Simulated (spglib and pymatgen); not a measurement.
Film: Sc3RhC4, Immm (No. 71), a = 3.4067 Å, b = 4.4717 Å, c = 12.2344 Å, α = β = γ = 90.00°.

Substrate: InP, F-43m (No. 216), a = b = c = 5.9039 Å, α = β = γ = 90.00°; face (110).

Problem. How well do low-index faces of Sc3RhC4 match InP (110)? Give a small common cell within about 3 % in length and 1 % in angle.

Solution. This is not unique; one that fits is lattice matching after Zur and McGill, cells up to 250 Å², about 3 % in length and 1 % in angle, strain as put on the film; geometry alone, chemistry at the interface ignored.

```csv
film face,film meshes,substrate meshes,area (Å²),side 1 (Å),side 2 (Å),angle (°),strain 1 (%),strain 2 (%)
(100),4,9,221.8,12.52,17.71,90.0,+2.4,-1.0
(010),3,5,123.2,10.23,12.52,74.2,+0.1,-1.4
(001),15,9,221.8,10.23,21.69,90.0,+0.1,-3.0
(110),none,–,–,–,–,–,–,–
```

InP: Coordinates from mp-20351 of the Materials Project (computed, not measured).

The structure is the DFT-relaxed one (GGA, GGA+U or r2SCAN) of Materials Project entry mp-1078784. Analysis: spglib and pymatgen, 0.01 Å.
